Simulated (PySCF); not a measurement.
Gas-phase reaction: HSiNH2 + NH + 2 NH2 → Si(NH2)4

Method: PySCF energies plus ideal-gas RRHO corrections (1 bar). † marks an energy on the PBE0/def2-TZVP geometry and frequencies; other levels use their own. MP2 freezes the core. 6-31G* has spherical d functions here. Open shells (unrestricted): NH (multiplicity 3), NH2 (multiplicity 2); the rest are closed-shell singlets. B3LYP is the form with VWN-RPA correlation. HSiNH2, Si(NH2)4: computed as isolated molecules; such fragments, hydroxides, amides, oligomers or adducts are transient or little studied in the gas. MP2 isn't extrapolated to the basis-set limit.

| level | ΔH°(298 K), kJ |
|---|---|
| B3LYP/6-31G* | -1090 |
| HF/6-31G* | ___ |
| HF/def2-TZVP† | -853 |
| MP2/def2-SVP† | ___ |
| PBE/def2-SVP | ___ |
| PBE/def2-TZVP† | -1183 |
| PBE0/def2-SVP† | -1160 |
| LDA/def2-TZVP† | ___ |
| ωB97X-V/def2-TZVP† | -1209 |

Question: What belongs in the gaps?

Answer: 
- HF/6-31G*, ΔH°(298 K), kJ: -805
- MP2/def2-SVP†, ΔH°(298 K), kJ: -1171
- PBE/def2-SVP, ΔH°(298 K), kJ: -1170
- LDA/def2-TZVP†, ΔH°(298 K), kJ: -1424
